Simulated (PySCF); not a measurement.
CCl2F2, charge +1, multiplicity 2. Atoms are numbered in the order given.

```xyz
5

F      0.0000     1.0731     1.2319
C      0.0000     0.0000     0.5274
F      0.0000    -1.0731     1.2319
Cl    -1.3163     0.0000    -0.7453
Cl     1.3163     0.0000    -0.7453
```
Charge +1, spin multiplicity 2.

Geometry optimised at B3LYP-D3(BJ)/def2-SVP. The multiplicity is an assumed one; other spin states were not compared.

Computed with PBE/def2-TZVP run with PySCF.

ESP charges are fitted to the potential on shells at 1.4 to 2.0 van der Waals radii. Atomic charges (e):

```json
[
 {"atom": "F1", "ESP fit": "0.18", "Löwdin": "0.36", "Mulliken": "0.02", "meta-Löwdin": "-0.11", "Mulliken spin": "0.00"},
 {"atom": "C2", "ESP fit": "-0.20", "Löwdin": "-1.08", "Mulliken": "0.31", "meta-Löwdin": "0.57", "Mulliken spin": "-0.03"},
 {"atom": "F3", "ESP fit": "0.18", "Löwdin": "0.36", "Mulliken": "0.02", "meta-Löwdin": "-0.11", "Mulliken spin": "0.00"},
 {"atom": "Cl4", "ESP fit": "0.42", "Löwdin": "0.68", "Mulliken": "0.32", "meta-Löwdin": "0.33", "Mulliken spin": "0.52"},
 {"atom": "Cl5", "ESP fit": "0.42", "Löwdin": "0.68", "Mulliken": "0.32", "meta-Löwdin": "0.33", "Mulliken spin": "0.52"}
]
```

Computed Mayer and Wiberg (Löwdin basis) orders of the bonds:
| bond | Mayer | Wiberg |
|---|---|---|
| F1–C2 | 1.32 | 2.03 |
| C2–F3 | 1.32 | 2.03 |
| C2–Cl4 | 0.99 | 1.50 |
| C2–Cl5 | 0.99 | 1.50 |
